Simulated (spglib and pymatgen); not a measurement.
Space group P-6m2 (No. 187); a = b = 5.370 Å, c = 4.436 Å, α = β = 90.00°, γ = 120.00°

| atom | site | symmetry | x | y | z |
|---|---|---|---|---|---|
| Ce | 1a | -6m2 | 0.0000 | 0.0000 | 0.0000 |
| Rh | 1c | -6m2 | 0.3333 | 0.6667 | 0.0000 |
| Pt | 1e | -6m2 | 0.6667 | 0.3333 | 0.0000 |
| Pt | 3k | mm2 | 0.0013 | 0.5007 | 0.5000 |

Task: Do the factor-group analysis of the Γ-point phonons.

Result: Point group -6m2, 6 atoms in the primitive cell, 18 modes. Γ = A1' + A2' + 5E' + 4A2'' + E''. Acoustic: E' + A2''. IR active: 4E' + 3A2''. Raman active: A1' + 4E' + E''. Silent: A2'. (Labels as in phonopy's character tables, standard setting.)

Coordinates from mp-1226629 of the Materials Project (computed, not measured). Worked out with spglib and pymatgen to 0.01 Å.
